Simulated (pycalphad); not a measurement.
CALPHAD calculation (pycalphad, COST 507 light-alloy database (1999)), 1 atm. These are 1990s assessments: newer ones move some temperatures and phases. Amounts are mole fractions of atoms.

Task: Give the equilibrium state of Mg-6.64Cu-11.5Al (wt.%) at 770 K.

Result: hcp, fraction 0.564, with 0.01 Cu, 4.8 Al wt.%; liquid, fraction 0.436, with 14.3 Cu, 19.3 Al wt.%.

Task: Give the equilibrium state of Mg-6.64Cu-11.5Al (wt.%) at 630 K.

Result: 
```
T = 630.00 K, P = 101325 Pa, N = 1 mol of atoms
G = -26388 J/mol, H = 7295 J/mol, S = 53.47 J/(mol K)  (SER reference)
chemical potentials (J/mol): Mg -24464, Cu -74010, Al -29922
phase             fraction      x(Mg)      x(Cu)      x(Al)
HCP_A3              0.8571     0.9454    1.2e-06     0.0546
QPHASE              0.1429     0.3750     0.1875     0.4375
```

Database names, with the compositions (at.%) that they take in these runs: QPHASE: Al 44 Mg 38 Cu 19. HCP_A3 is hcp.
